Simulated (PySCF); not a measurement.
Gas-phase reaction: GeBr2 + 3 ClO ⇌ GeCl3 + Br2 + O3

Energies from PySCF (xtb for GFN2), thermal terms from the rigid-rotor harmonic-oscillator model, ideal gas at 1 bar. † marks an energy on the PBE0/def2-TZVP geometry and frequencies; other levels use their own. 6-31G* has spherical d functions here. Open shells (unrestricted): ClO (multiplicity 2), GeCl3 (multiplicity 2); the rest are closed-shell singlets. GFN2 has no spin-polarisation term. Spin-orbit splitting is ignored; it lowers the true energy and changes the entropy of ClO. B3LYP is the form with VWN-RPA correlation. Br, Ge: all electrons, no relativistic terms. GeCl3: computed as isolated molecules; such fragments, hydroxides, amides, oligomers or adducts are transient or little studied in the gas. Strong static correlation: O3.

```
level               ΔH°(298 K), kJ
------------------  --------------
B3LYP/6-31G*            (withheld)
B3LYP/def2-TZVP†              -232
BLYP/def2-TZVP†         (withheld)
GFN2-xTB                      -405
PBE/def2-TZVP†                -291
PBE0/def2-QZVP†         (withheld)
PBE0/def2-SVP†                -341
PBE0/def2-TZVP                -262
r2SCAN/def2-TZVP†             -283
LDA/def2-TZVP†          (withheld)
ωB97X-V/def2-TZVP†            -270
```

Q: Complete the blanks.

A: 
- B3LYP/6-31G*, ΔH°(298 K), kJ: -278
- BLYP/def2-TZVP†, ΔH°(298 K), kJ: -244
- PBE0/def2-QZVP†, ΔH°(298 K), kJ: -257
- LDA/def2-TZVP†, ΔH°(298 K), kJ: -365
